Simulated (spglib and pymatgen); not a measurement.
Simulated powder pattern, Co Kα, λ = 1.79026 Å (kinematic, ideal powder, no thermal factors, no anomalous dispersion; the 14 strongest lines at most, above 1 %, up to 2θ = 90°):

| 2θ (°) | I/Imax (%) |
|---|---|
| 15.09 | 100 |
| 18.35 | 18 |
| 18.52 | 13 |
| 19.05 | 21 |
| 20.96 | 14 |
| 33.76 | 17 |
| 35.03 | 36 |
| 36.04 | 39 |
| 42.39 | 18 |
| 43.64 | 13 |
| 44.38 | 15 |
| 45.91 | 15 |
| 50.09 | 11 |
| 59.16 | 15 |

Pick the candidate that matches the pattern.
A) NaNbS6, Cc (No. 9), a = 7.5274 Å, b = 12.8047 Å, c = 7.2557 Å, α = γ = 90.00°, β = 97.47°
B) SbSBr, Pna2₁ (No. 33), a = 8.7810 Å, b = 10.2209 Å, c = 4.0141 Å, α = β = γ = 90.00°
C) Nb(SBr)2, C2/m (No. 12), a = 6.6644 Å, b = 11.4504 Å, c = 7.1535 Å, α = γ = 90.00°, β = 109.52°
D) Nb(SBr)2, P-1 (No. 2), a = 6.6230 Å, b = 6.6285 Å, c = 7.5577 Å, α = 89.95°, β = 67.90°, γ = 60.46°

D, Nb(SBr)2, P-1 (No. 2), a = 6.6230 Å, b = 6.6285 Å, c = 7.5577 Å, α = 89.95°, β = 67.90°, γ = 60.46°

Other candidates: SbSBr, DFT-relaxed, Materials Project mp-1103194; NaNbS6, DFT-relaxed, Materials Project mp-1210002; Nb(SBr)2, DFT-relaxed, Materials Project mp-1079264.

Structure: Materials Project mp-1079487, relaxed with DFT. (spglib and pymatgen; tolerance 0.01 Å.)
